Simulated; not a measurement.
Gas-phase reaction in SMILES: CCC=O -> [CH2]CC=O + H atom (the C-H bond at the site shown breaks; other sites are not compared here)
Each molecule is optimised on its own at B3LYP-D3(BJ)/def2-TZVP, one conformer each, not searched for the lowest.
Geometry of the first species:
```
C
H 1 1.0974
H 1 1.0974 2 104.64
C 1 1.5046 2 106.76 3 -112.95
O 4 1.2036 1 124.95 2 -124.25
H 4 1.1116 5 120.34 1 -180.00
C 1 1.5207 2 111.77 3 121.15
H 7 1.0900 1 110.90 2 -178.90
H 7 1.0900 8 107.31 1 121.26
H 7 1.0903 8 108.46 9 116.98
```

Wanted: bond dissociation energy (electronic energy difference), in kcal/mol. Cores are frozen in the correlated levels unless marked. UHF or UKS for open shells. Spin-orbit coupling is left out. Non-relativistic. CBS marks a two-point X^-3 extrapolation of the correlation energy; Hartree-Fock from the larger set. [CCSD(T)-MP2]/basis is that difference in the basis named.

Level to compare with: RI-MP2/CBS(aug-cc-pVTZ,aug-cc-pVQZ)+[CCSD(T)-MP2]/aug-cc-pVTZ, 110.0 kcal/mol. It is a level with limits of its own, and the differences hold the functionals' basis error too.

Question: Rank these functionals by how close they come to RI-MP2/CBS(aug-cc-pVTZ,aug-cc-pVQZ)+[CCSD(T)-MP2]/aug-cc-pVTZ, closest first: HSE06/def2-TZVPD; r2SCANh/def2-TZVPD; wB97X-V/def2-TZVPD.

Answer: wB97X-V/def2-TZVPD (range-separated hybrid with VV10, 108.8 kcal/mol, difference -1.2), HSE06/def2-TZVPD (screened hybrid, 105.3 kcal/mol, difference -4.7), r2SCANh/def2-TZVPD (hybrid meta-GGA, 103.7 kcal/mol, difference -6.3)
